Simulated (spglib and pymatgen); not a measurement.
An unreduced description of a crystal follows.

```xyz
12
Lattice="4.1975 2.7620 0.0000 -4.4321 -2.7620 7.3149 4.1975 -2.7620 0.0000" Properties=species:S:1:pos:R:3 pbc="T T T"
Fe     2.4950     1.1652     0.1673
Na    -1.8198    -1.5967     3.8247
O     -1.7253    -2.9904     5.9826
O      4.4616     1.1652     0.4672
O      0.2938    -4.3587     7.1823
O      6.4807    -0.2030     1.6668
O      2.4722    -2.9650     5.9826
O      2.2832    -0.2284     1.6668
O      4.1745    -1.5967     4.3785
O      0.5809    -1.5967     3.2710
Se     1.2871    -1.5967     1.7992
Se     3.4683    -1.5967     5.8502
```

Problem. What is the symmetry of this crystal? Give space group, standard cell and sites.

Solution. Monoclinic, point group 2/m, Pearson symbol mS24; the primitive cell holds 12 atoms. Sites, in one of the equivalent choices of origin:

Space group C2/m (No. 12); a = 8.3951 Å, b = 5.5239 Å, c = 7.3186 Å, α = γ = 90.00°, β = 91.84°

```tsv
atom	site	symmetry	x	y	z
Na	2c	2/m	0.5000	0.5000	0.5000
Fe	2a	2/m	0.0000	0.0000	0.0000
Se	4i	m	0.3623	0.0000	0.2231
O	4i	m	0.2838	0.0000	0.4243
O	4i	m	0.2354	0.0000	0.0410
O	8j	1	0.4805	0.2477	0.2050
```

The structure is the DFT-relaxed one (GGA, GGA+U or r2SCAN) of Materials Project entry mp-561519. (spglib and pymatgen; tolerance 0.01 Å.)
